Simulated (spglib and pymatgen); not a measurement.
**V3Ga2N structure problem**

Data:

```cif
data_Ga8N4V12
_chemical_formula_sum 'V12 Ga8 N4'
_space_group_name_H-M_alt 'P 1'
_space_group_IT_number 1
_cell_length_a 6.61083
_cell_length_b 6.61083
_cell_length_c 6.61083
_cell_angle_alpha 90.000
_cell_angle_beta 90.000
_cell_angle_gamma 90.000
loop_
_space_group_symop_operation_xyz
  'x, y, z'
loop_
_atom_site_label
_atom_site_type_symbol
_atom_site_fract_x
_atom_site_fract_y
_atom_site_fract_z
_atom_site_occupancy
V1 V 0.79211 0.95789 0.37500 1
V2 V 0.29211 0.54211 0.62500 1
V3 V 0.70789 0.04211 0.87500 1
V4 V 0.20789 0.45789 0.12500 1
V5 V 0.37500 0.79211 0.95789 1
V6 V 0.62500 0.29211 0.54211 1
V7 V 0.87500 0.70789 0.04211 1
V8 V 0.12500 0.20789 0.45789 1
V9 V 0.95789 0.37500 0.79211 1
V10 V 0.54211 0.62500 0.29211 1
V11 V 0.04211 0.87500 0.70789 1
V12 V 0.45789 0.12500 0.20789 1
Ga1 Ga 0.18104 0.81896 0.31896 1
Ga2 Ga 0.43104 0.93104 0.56896 1
Ga3 Ga 0.31896 0.18104 0.81896 1
Ga4 Ga 0.06896 0.06896 0.06896 1
Ga5 Ga 0.68104 0.68104 0.68104 1
Ga6 Ga 0.93104 0.56896 0.43104 1
Ga7 Ga 0.81896 0.31896 0.18104 1
Ga8 Ga 0.56896 0.43104 0.93104 1
N1 N 0.87500 0.12500 0.62500 1
N2 N 0.12500 0.62500 0.87500 1
N3 N 0.62500 0.87500 0.12500 1
N4 N 0.37500 0.37500 0.37500 1
```

Problem. What is the symmetry of this crystal? Give space group, standard cell and sites.

Solution. Cubic, point group 432, Pearson symbol cP24; the primitive cell holds 24 atoms. Sites, in one of the equivalent choices of origin:

Space group P4₁32 (No. 213); a = b = c = 6.6108 Å, α = β = γ = 90.00°

```tsv
atom	site	symmetry	x	y	z
V	12d	..2	0.1250	0.2079	0.4579
Ga	8c	.3.	0.0690	0.0690	0.0690
N	4a	.32	0.3750	0.3750	0.3750
```

Coordinates from mp-1190661 of the Materials Project (computed, not measured). Worked out with spglib and pymatgen to 0.01 Å.
